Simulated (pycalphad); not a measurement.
Source of the numbers: pycalphad with the COST 507 light-alloy database (1999); pressure 1 atm. The database dates from 1999; later assessments differ in places, in temperatures and in the compounds included. Phase fractions are per mole of atoms.

### Question
Give the equilibrium state of Cu-63.9Mg (at.%) at 500 K.

### Answer
CUMG2, fraction 0.917, with 66.7 Mg at.%; LAVES_C15, fraction 0.083, with 33.5 Mg at.%.

Database names, with the compositions (at.%) that they take in these runs: CUMG2: Mg 67 Cu 33; LAVES_C15: Cu 65-67 Mg 33-35.
